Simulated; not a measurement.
## BP/AlN: band offsets and transmission through a thin layer

Aim: the band alignment of BP/AlN and what a thin layer of the second crystal passes. The lead is BP zinc blende(001) and the layer set into it AlN zinc blende(001), on a common net of side 3.217 Å (+0.0 % and +3.4 % against typed lattice constants near PBE's). Layer spacings come from each crystal relaxed along the normal on that net, and the joins take bond lengths estimated from both crystals. The first steps treat the bulk crystals alone. LDA has lattice constants of its own, so the true strain differs.

Method: LDA DFT, plane waves, PAW files, in the first sound run; inputs show where later runs differ.

## 1. The starting structure

It takes space group F-43m (No. 216, cubic). The conventional cell has a = 4.550 Å, b = 4.550 Å, c = 4.550 Å, α = 90.00°, β = 90.00°, γ = 90.00°. B has 4 P at 1.97 Å nearest. Nearest to P lie 4 B at 1.97 Å. Farther neighbours are not listed.

## 2. Relaxing along the normal, strain -0.0001, crystal BP zinc blende(001)

The crystal is held to the common net and relaxed along the normal.

File input.yaml:

```yaml
crystal:
  lattice:
    - [3.217, 0.0, 0.0]
    - [0.0, 3.217, 0.0]
    - [0.0, 0.0, 4.5503324789]
  atoms:
    - { symbol: B, position: [0.0, 0.0, 0.0] }
    - { symbol: P, position: [0.5, 0.0, 0.25] }
    - { symbol: B, position: [0.5, 0.5, 0.5] }
    - { symbol: P, position: [0.0, 0.5, 0.75] }
kpoints:
  mp_grid: { grid: [8, 8, 6] }
scf:
  occupations: { method: fixed }
  max_iter: 120
hamiltonian:
  xc: lda
output: {}
relax:
  f_tol: 0.01
  max_steps: 40
  cell: { fix: [a, b, angles] }
```

Run with:

```sh
$ dft run input.yaml --threads 4 --pin off --max-ram 10240MiB --backend cpu --events-out ev --progress --plain --runs-dir out
```

Numbers of over 12 decimals in the logs are rounded to 6 here.

What it wrote:

```text
Engine: dft, x86_64-unknown-linux-gnu
Pseudopotentials: kind: paw
Pseudopotential: B, paw, valence charge 3, recommended cutoff 420 eV (normal), B.paw
Pseudopotential: P, paw, valence charge 5, recommended cutoff 420 eV (normal), P.paw
Functional definition: SPW92
  exchange = slater_x
  correlation = pw_c
Crystal: 4 atoms, lattice volume = 47.092 Å³
Basis set: ecut = 420 eV, 919 PW (Γ)
Bands: 12, of which v1, the nominal top of the filled ones, is band 8 counted from 1 (7 counted from 0)
Symmetry: 16 space group operations
Space group: I-4m2 (ITA 119), of the structure as read, at distance tolerance 3.6e-5 Å
k-points: 60 of 384 (time reversal used)
Non-local potential: B, projectors of the file, l = 0: 2, l = 1: 2, l = 2: 1
Non-local potential: P, projectors of the file, l = 0: 2, l = 1: 2, l = 2: 2
PAW form: soft (Blöchl's): semilocal exchange-correlation on the pseudo side does not see the compensation charge
PAW frozen core: B, regenerated for the run's functional, and the local potential with it (the file was generated under x = pbe(κ = 0.804, μ = 0.219515), c = pbe(β = 0.066725))
PAW frozen core: P, regenerated for the run's functional, and the local potential with it (the file was generated under x = pbe(κ = 0.804, μ = 0.219515), c = pbe(β = 0.066725))
PAW one-centre angular grid: B, 110 points (default); XC on 64 Gauss nodes
PAW one-centre angular grid: P, 110 points (default); XC on 64 Gauss nodes
Initial density: superposition of atomic densities (neutral atoms: chi_scale 0, normalization atom), corrected by the library's trained network
Initial wavefunctions: pseudopotential atomic-orbital guess
Functional: x = slater, c = lda
SCF iter   1: F=—  HF=-1753.238929 eV  |F-HF|=—  |Δ(HF+E_count)|=         —  Δρ=5.11e-3  dr2=9.67e-3  ethr=1.77e-3  ⟨swp⟩=5.0  Hψ=4219  notcnv=0  defer=114
preconditioner: auto → none  [insulator: Δε(μ)=1.186 eV  Ē_g=10.680 eV  n_scr=6 (ndim 8)  ℏωp=21.6 eV  f_vac=0.000  ε∞_Penn≈5.1]
SCF iter   2: F=—  HF=-1753.237172 eV  |F-HF|=—  |Δ(HF+E_count)|=   1.76e-3  Δρ=2.21e-3  dr2=1.33e-3  ethr=6.05e-5  ⟨swp⟩=3.1  Hψ=1761  notcnv=0  defer=120
SCF iter   3: F=—  HF=-1753.236891 eV  |F-HF|=—  |Δ(HF+E_count)|=   2.82e-4  Δρ=9.60e-4  dr2=2.18e-4  ethr=8.30e-6  ⟨swp⟩=2.8  Hψ=1261  notcnv=0  defer=120
SCF iter   4: F=—  HF=-1753.236854 eV  |F-HF|=—  |Δ(HF+E_count)|=   3.70e-5  Δρ=6.54e-5  dr2=2.35e-6  ethr=1.36e-6  ⟨swp⟩=1.0  Hψ=722  notcnv=0  defer=105
SCF iter   5: F=—  HF=-1753.236855 eV  |F-HF|=—  |Δ(HF+E_count)|=   8.02e-7  Δρ=1.88e-5  dr2=1.17e-7  ethr=1.47e-8  ⟨swp⟩=2.0  Hψ=1199  notcnv=0  defer=101
SCF iter   6: F=-1753.236855 eV  HF=-1753.236855 eV  |F-HF|=7.10e-9  |Δ(HF+E_count)|=   3.28e-8  Δρ=4.31e-6  dr2=9.81e-9  ethr=6.25e-10  ⟨swp⟩=4.0  Hψ=2356  notcnv=0
SCF 1 converged in 6 iterations: F = -1753.236855 eV  dr2 = 9.81e-9
  greatest PAW one-centre occupation: 0.770 electrons in one spin orbital (limit 2), on the P atom at site 3 (counted from 0), in its partial waves of l = 0
relax step   1: F+E_penalty+E_count = -1753.23685461 eV  Δ(F+E_penalty+E_count) = +0.000e0 eV  max|allowed force component| = 7.980e-17 eV/Å  Δτ_max = 0.0000 Å  P = -6.417 GPa  Ω = 47.092 Å³  fix = [a, b, alpha, beta, gamma]  reactions: a -6.385, b -6.385 GPa  (6 SCF iters, dr2 threshold 1.00e-7 eV, accepted)
Crystal: 4 atoms, lattice volume = 46.304 Å³
Basis set: ecut = 420 eV, 903 PW (Γ)
Initial density: handed on by an earlier stage of this run
Initial wavefunctions: those handed on with the density
iter 1 solved again at ethr=3.62e-5 eV; its pass at ethr=3.10e-3 eV (dr2=5.79e-3 eV) is discarded
SCF iter   1: F=—  HF=-1753.257854 eV  |F-HF|=—  |Δ(HF+E_count)|=         —  Δρ=3.19e-3  dr2=5.90e-3  ethr=3.62e-5  ⟨swp⟩=2.1  Hψ=4461  notcnv=0  defer=60
automatic band count: iteration 1 solves 11 bands in place of 12: the levels show a gap, and the empty bands left out lie too high to hold charge; the band table lists the bands solved (type scf.n_extra_bands for more)
preconditioner: auto → none  [insulator: Δε(μ)=0.949 eV  Ē_g=10.383 eV  n_scr=6 (ndim 8)  ℏωp=21.8 eV  f_vac=0.000  ε∞_Penn≈5.4]
SCF iter   2: F=—  HF=-1753.255864 eV  |F-HF|=—  |Δ(HF+E_count)|=   1.99e-3  Δρ=8.40e-4  dr2=3.11e-4  ethr=3.62e-5  ⟨swp⟩=2.2  Hψ=1177  notcnv=0  defer=60
SCF iter   3: F=—  HF=-1753.255774 eV  |F-HF|=—  |Δ(HF+E_count)|=   8.99e-5  Δρ=3.08e-4  dr2=3.16e-5  ethr=1.94e-6  ⟨swp⟩=2.8  Hψ=1158  notcnv=0  defer=60
SCF iter   4: F=—  HF=-1753.255769 eV  |F-HF|=—  |Δ(HF+E_count)|=   5.60e-6  Δρ=6.37e-5  dr2=7.95e-7  ethr=1.97e-7  ⟨swp⟩=2.1  Hψ=1142  notcnv=0  defer=60
SCF iter   5: F=-1753.255769 eV  HF=-1753.255769 eV  |F-HF|=7.32e-9  |Δ(HF+E_count)|=   1.40e-7  Δρ=4.53e-6  dr2=1.02e-8  ethr=2.50e-9  ⟨swp⟩=4.0  Hψ=2335  notcnv=0
SCF 2 converged in 5 iterations: F = -1753.255769 eV  dr2 = 1.02e-8
  greatest PAW one-centre occupation: 0.771 electrons in one spin orbital (limit 2), on the P atom at site 3 (counted from 0), in its partial waves of l = 0
relax step   2: F+E_penalty+E_count = -1753.25576902 eV  Δ(F+E_penalty+E_count) = -1.891e-2 eV  max|allowed force component| = 2.671e-16 eV/Å  Δτ_max = 0.0000 Å  P = -3.771 GPa  Ω = 46.304 Å³  energy of the carried Pulay correction = +8.010e-4 eV  fix = [a, b, alpha, beta, gamma]  reactions: a -5.228, b -5.228 GPa  (5 SCF iters, dr2 threshold 4.00e-7 eV, accepted)
Crystal: 4 atoms, lattice volume = 46.184 Å³
iter 1 solved again at ethr=8.64e-7 eV; its pass at ethr=3.10e-3 eV (dr2=1.38e-4 eV) is discarded
SCF iter   1: F=—  HF=-1753.256257 eV  |F-HF|=—  |Δ(HF+E_count)|=         —  Δρ=4.87e-4  dr2=1.37e-4  ethr=8.64e-7  ⟨swp⟩=2.9  Hψ=4222  notcnv=0  defer=60
automatic band count: iteration 1 solves 11 bands in place of 12: the levels show a gap, and the empty bands left out lie too high to hold charge; the band table lists the bands solved (type scf.n_extra_bands for more)
preconditioner: auto → none  [insulator: Δε(μ)=0.884 eV  Ē_g=10.389 eV  n_scr=6 (ndim 8)  ℏωp=21.9 eV  f_vac=0.000  ε∞_Penn≈5.4]
SCF iter   2: F=—  HF=-1753.256210 eV  |F-HF|=—  |Δ(HF+E_count)|=   4.65e-5  Δρ=1.29e-4  dr2=7.24e-6  ethr=8.58e-7  ⟨swp⟩=2.2  Hψ=1058  notcnv=0  defer=60
SCF iter   3: F=—  HF=-1753.256208 eV  |F-HF|=—  |Δ(HF+E_count)|=   2.09e-6  Δρ=4.72e-5  dr2=7.38e-7  ethr=2.50e-9  ⟨swp⟩=5.0  Hψ=2663  notcnv=0
SCF iter   4: F=-1753.256208 eV  HF=-1753.256208 eV  |F-HF|=2.88e-9  |Δ(HF+E_count)|=   1.28e-7  Δρ=9.82e-6  dr2=1.87e-8  ethr=2.50e-9  ⟨swp⟩=4.0  Hψ=2342  notcnv=0
SCF 3 converged in 4 iterations: F = -1753.256208 eV  dr2 = 1.87e-8
relax step   3: F+E_penalty+E_count = -1753.25620805 eV  Δ(F+E_penalty+E_count) = -4.390e-4 eV  max|allowed force component| = 1.041e-16 eV/Å  Δτ_max = 0.0000 Å  P = -3.350 GPa  Ω = 46.184 Å³  energy of the carried Pulay correction = +9.243e-4 eV  fix = [a, b, alpha, beta, gamma]  reactions: a -5.033, b -5.033 GPa  (4 SCF iters, dr2 threshold 4.00e-7 eV, accepted)
Initial wavefunctions: pseudopotential atomic-orbital guess (no wavefunctions were taken with the density)
iter 1 solved again at ethr=4.21e-7 eV; its pass at ethr=3.10e-3 eV (dr2=6.74e-5 eV) is discarded
SCF iter   1: F=—  HF=-1753.255379 eV  |F-HF|=—  |Δ(HF+E_count)|=         —  Δρ=5.35e-5  dr2=1.43e-7  ethr=4.21e-7  ⟨swp⟩=3.2  Hψ=6300  notcnv=0  defer=120
preconditioner: auto → none  [insulator: Δε(μ)=0.880 eV  Ē_g=10.791 eV  n_scr=6 (ndim 8)  ℏωp=21.9 eV  f_vac=0.000  ε∞_Penn≈5.1]
SCF iter   2: F=—  HF=-1753.255379 eV  |F-HF|=—  |Δ(HF+E_count)|=   7.67e-8  Δρ=2.70e-5  dr2=3.69e-8  ethr=8.94e-10  ⟨swp⟩=2.0  Hψ=1044  notcnv=0  defer=112
SCF iter   3: F=—  HF=-1753.255380 eV  |F-HF|=—  |Δ(HF+E_count)|=   8.99e-8  Δρ=2.96e-6  dr2=4.87e-9  ethr=2.31e-10  ⟨swp⟩=2.2  Hψ=1205  notcnv=0  defer=111
SCF iter   4: F=-1753.255380 eV  HF=-1753.255380 eV  |F-HF|=1.34e-11  |Δ(HF+E_count)|=   1.56e-9  Δρ=3.18e-7  dr2=2.87e-11  ethr=1.00e-12  ⟨swp⟩=3.8  Hψ=3348  notcnv=0
SCF 4 converged in 4 iterations: F = -1753.255380 eV  dr2 = 2.87e-11
relax step   4: F+E_penalty+E_count = -1753.25537953 eV  Δ(F+E_penalty+E_count) = +8.285e-4 eV  max|allowed force component| = 5.551e-17 eV/Å  Δτ_max = 0.0000 Å  P = -3.372 GPa  Ω = 46.184 Å³  fix = [a, b, alpha, beta, gamma]  reactions: a -5.044, b -5.044 GPa  stress off target by 2.68e-2 GPa on what of the cell is left free  SCF on the basis re-selected at this cell (its energy is not comparable with the rows above)  (4 SCF iters)
basis re-selected at this cell: Δ(F+E_penalty+E_count) = +8.285e-4 eV, ΔP = -0.022 GPa vs the last step (what re-selecting the basis moved, of the pressure what is left beyond the Pulay correction that the steps carried, after the strain that the cell walked since its last selection, with what the two solves' SCF thresholds leave and, on support functions, any second-order correction that the steps lacked; it is no measure of the basis error at this ecutwfc). The dense FFT grid was sized anew with the basis: this SCF ran on 24×24×30 points, the steps before it on 24×24×32, so part of this shift can come from that change (see relax.cell in the input reference). [rest of the remark cut]
SCF converged after 4 iterations
Free energy (F): -1753.255380 eV
Harris-Foulkes:  -1753.255380 eV  (|F-HF|=1.34e-11)
Internal energy: -1753.255380 eV  (E = F + TS)
E sigma→0 (E₀):  -1753.255380 eV
Fermi energy:    9.338505 eV
--- Per-component energies (eV) ---
  E_band       = 43.335512
  E_kinetic    = 245.233421
  E_local      = -138.516480  (includes V_loc(G=0)·N_el)
  E_nonlocal   = 93.936208
  E_hartree    = 33.625442
  E_xc         = -189.215441
  E_vxc        = -201.622286  (∫ρ·V_xc dr)
  E_paw        = -1225.406193  (= ΣΔE_a)
  E_vpaw       = -22.946191  (= ΣTr[D̂ρ^β])
  E_aug_tail   = -0.000000  (compensation charges beyond the density's cutoff)
  E_ewald      = -573.238709
  E_core_change = 0.326372  (= ΣΔE_core)
  E_smearing   = -0.000000  (= −TS)
  E_closure    = 0.000000  (closes the sum)
  Σ components = -1753.255380   (vs F -1753.255380, Δ=0.00e0)
--- Forces (eV/Å), atoms counted from 1 ---
  atom   1  B      0.00000000    -0.00000000     0.00000000
  atom   2  P     -0.00000000    -0.00000000     0.00000000
  atom   3  B      0.00000000     0.00000000     0.00000000
  atom   4  P     -0.00000000    -0.00000000     0.00000000
  max |Σ_I F_I| component: 7.63e-17 eV/Å
--- Stress (GPa, compression-positive) ---
       -5.043889       0.000000       0.000000
        0.000000      -5.043889       0.000000
       -0.000000       0.000000      -0.026780
  P = ⅓ Tr σ = -3.3715 GPa (-33.715 kbar)
--- Relaxed structure (3 steps of the walk, 3 accepted, 1 SCFs on fresh bases) ---
  F+E_penalty+E_count = -1753.25537953 eV   max|allowed force component| = 5.551e-17 eV/Å   (the final SCF, on the basis selected at the relaxed cell)
  cell:  # Å, volume = 46.1841 Å³
    - [3.217, 0.0, 0.0]
    - [0.0, 3.217, 0.0]
    - [0.0, 0.0, 4.462624]
  atoms:
    - { symbol: B, position: [0, 0, 0] }
    - { symbol: P, position: [0.5, 0, 0.25] }
    - { symbol: B, position: [0.5, 0.5, 0.5] }
    - { symbol: P, position: [0, 0.5, 0.750000] }
```

It took 7.5 s on 4 threads of Intel Xeon Platinum 8259CL at 2.50GHz (Skylake/Cascade Lake), shared host; peak memory 0.42 GiB; 16 s of CPU time.

The steps of the relaxation:

| step | energy less that of the first step (eV) | largest force component (eV/Å) | pressure (GPa) | volume (Å³) |
| --- | --- | --- | --- | --- |
| 1 | 0.0000 | 0.0000 | -6.42 | 47.09 |
| 2 | -0.0189 | 0.0000 | -3.77 | 46.30 |
| 3 | -0.0194 | 0.0000 | -3.35 | 46.18 |
| 4* | -0.0185 | 0.0000 | -3.37 | 46.18 |

Relaxation steps marked * repeat the geometry before them on a plane-wave basis chosen anew for their cell, so energy and pressure can jump there.

The run keeps the 16 symmetry operations that it works with, so distortions that break them were not tested.

| cell as run | before | after | change |
| --- | --- | --- | --- |
| a (Å) | 3.217 | 3.217 | +0.0 % |
| b (Å) | 3.217 | 3.217 | +0.0 % |
| c (Å) | 4.550 | 4.463 | -1.9 % |
| volume (Å³/atom) | 11.77 | 11.55 | -1.9 % |

The relaxed structure:

```xyz
4
Lattice="3.2170 0.0000 0.0000 0.0000 3.2170 0.0000 0.0000 0.0000 4.4626" Properties=species:S:1:pos:R:3 pbc="T T T"
B     0.0000    0.0000    0.0000
P     1.6085    0.0000    1.1157
B     1.6085    1.6085    2.2313
P     0.0000    1.6085    3.3470
```

Numbers from this step:

| Quantity | Value |
| --- | --- |
| free energy | -1753.2554 eV |
| Fermi energy | 9.339 eV |
| pressure | -3.372 GPa |

The cell shrank by 1.9 % in volume.

## 3. Band edges, strain -0.0001, crystal BP zinc blende(001)

The band edges of this cell are searched, off the mesh as well.

input.yaml: that of step 2 with these lines changed.

```diff
@@ -4,3 +4,3 @@
     - [0.0, 3.217, 0.0]
-    - [0.0, 0.0, 4.5503324789]
+    - [0.0, 0.0, 4.4626239644]
   atoms:
@@ -12,2 +12,3 @@
   mp_grid: { grid: [8, 8, 6] }
+  band_path: { path: [VBM, CBM], npoints: 24 }
 scf:
@@ -17,6 +18,7 @@
   xc: lda
-output: {}
-relax:
-  f_tol: 0.01
-  max_steps: 40
-  cell: { fix: [a, b, angles] }
+output:
+  eigenvalues: true
+checkpoint:
+  write: BP.run
+  compress: false
+  write_wavefunctions: false
```

What it wrote:

```text
[...]
Crystal: 4 atoms, lattice volume = 46.184 Å³
Basis set: ecut = 420 eV, 903 PW (Γ)
Bands: 12, of which v1, the nominal top of the filled ones, is band 8 counted from 1 (7 counted from 0)
Symmetry: 16 space group operations
[...]
k-points: 60 of 384 (time reversal used)
[...]
SCF iter   1: F=—  HF=-1753.257406 eV  |F-HF|=—  |Δ(HF+E_count)|=         —  Δρ=5.15e-3  dr2=9.35e-3  ethr=1.77e-3  ⟨swp⟩=4.8  Hψ=4216  notcnv=0  defer=115
[...]
SCF iter   6: F=-1753.255380 eV  HF=-1753.255380 eV  |F-HF|=6.45e-9  |Δ(HF+E_count)|=   3.39e-8  Δρ=4.32e-6  dr2=9.10e-9  ethr=6.25e-10  ⟨swp⟩=5.8  Hψ=3541  notcnv=0
SCF 1 converged in 6 iterations: F = -1753.255380 eV  dr2 = 9.10e-9
[...]
NSCF: frozen V_eff on 40 k-points
[...]
SCF converged after 6 iterations
Free energy (F): -1753.255380 eV
[...]
Internal energy: -1753.255380 eV  (E = F + TS)
E sigma→0 (E₀):  -1753.255380 eV
Fermi energy:    9.338502 eV
[...]
--- Band table (eV; the first three rows and the last of 60) ---
  k-point 0: bands = [... 4 lower, 4.9359, 9.1539, 9.1539, 9.3385, 10.3544, 10.5746, 12.5402, 12.6477]
  k-point 1: bands = [... 4 lower, 5.0982, 8.5139, 8.5139, 8.7922, 10.2188, 11.1610, 12.1949, 13.4616]
  k-point 2: bands = [... 4 lower, 5.5796, 7.3877, 7.3877, 7.4479, 10.3732, 11.4975, 12.3576, 15.0951]
  k-point 59: bands = [... 4 lower, 3.4597, 3.4597, 3.6369, 3.6369, 14.6397, 14.6397, 16.1271, 16.1271]
```

Elapsed: 5.9 s, on 4 threads; peak memory 0.4 GiB; 7.6 s of CPU time.

Reading the cycles: dr2 is the Hartree energy of the density residual (eV), the measure of convergence; HF is the Harris–Foulkes estimate of the energy, which meets the free energy F at convergence.

This step gave:

```
gap on the k-mesh   : 0.8803 eV
gap on path         : 0.8799 eV, by band count; negative where bands overlap
edge places on path : 0, 0.2457 1/A along the path
```

Electronic bands along the path, in eV, zero at the Fermi level (highest filled level under fixed occupations); v1 is the highest filled band, c1 the lowest empty one:

| point | v4 | v3 | v2 | v1 | c1 | c2 | c3 | c4 |
| --- | --- | --- | --- | --- | --- | --- | --- | --- |
| VBM | -4.40 | -0.18 | -0.18 | 0.00 | 1.02 | 1.24 | 3.20 | 3.31 |
| halfway | -4.36 | -0.39 | -0.39 | -0.16 | 0.93 | 1.45 | 3.10 | 3.56 |
| CBM | -4.22 | -0.87 | -0.87 | -0.60 | 0.88 | 1.87 | 2.83 | 4.19 |

The electronic bands as a text plot (rows in eV, shown from -8.0 to 3.3 only; labels by their first letter):

```
    3.1 |+++++++++++++++++++++++++++++++++++++++++++++++++++++++
    2.6 |                                                       +
    2.1 |
    1.7 |                           +++++++++++++++++++++++++++++
    1.2 |+++++++++++++++++++++++++++
    0.7 |                    ++++++++++++++++++++++++++++++++++++
    0.2 |
   -0.2 |************************************************
   -0.7 |                                  **********************
   -1.2 |
   -1.6 |
   -2.1 |
   -2.6 |
   -3.1 |
   -3.5 |
   -4.0 |                                                       *
   -4.5 |*******************************************************
   -4.9 |
   -5.4 |
   -5.9 |
   -6.4 |
   -6.8 |
   -7.3 |                                                  ******
   -7.8 |                                  ****************
         V                                                      C
```

The searched edges give 0.880 eV, as on the mesh.

(Continued in part 2 of 4.)

[Logs are printed without paths, hosts, clocks, repeated set-up lines and the standing remarks that a program may print on its own settings, such as how far it seeks lower states.]

[Hosts, paths, dates, database ids (printed as entryN), source tags and the programs' standing remarks are cut or masked in the printed files.]
